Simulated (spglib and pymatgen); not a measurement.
Simulated powder pattern, Co Kα, λ = 1.79026 Å (kinematic, ideal powder, no thermal factors, no anomalous dispersion; the 14 strongest lines at most, above 1 %, up to 2θ = 90°):

```tsv
2θ (°)	I/Imax (%)
21.89	61
22.59	49
24.04	100
25.03	91
28.45	68
28.60	73
29.63	98
29.99	34
34.84	73
36.84	75
37.87	75
40.59	35
41.06	43
43.70	55
```

Question: Which structure gives this pattern?
(A) Sn2PCO6, P2₁/c (No. 14), a = 4.8277 Å, b = 6.0334 Å, c = 22.7456 Å, α = γ = 90.00°, β = 94.88°
(B) TaSn(PO4)3, R3c, hexagonal axes (No. 161), a = b = 8.7511 Å, c = 22.6202 Å, α = β = 90.00°, γ = 120.00°
(C) KSn2(PO4)3, R-3, hexagonal axes (No. 148), a = b = 8.4829 Å, c = 23.9450 Å, α = β = 90.00°, γ = 120.00°
(D) VSnPO5, P-1 (No. 2), a = 5.3577 Å, b = 6.6278 Å, c = 6.9834 Å, α = 113.06°, β = 107.20°, γ = 95.39°

Answer: A, Sn2PCO6, P2₁/c (No. 14), a = 4.8277 Å, b = 6.0334 Å, c = 22.7456 Å, α = γ = 90.00°, β = 94.88°

Other candidates: VSnPO5, DFT-relaxed, Materials Project mp-558344; TaSn(PO4)3, DFT-relaxed, Materials Project mp-2714000; KSn2(PO4)3, DFT-relaxed, Materials Project mp-1180718.

Coordinates from mp-559291 of the Materials Project (computed, not measured). (spglib and pymatgen; tolerance 0.01 Å.)
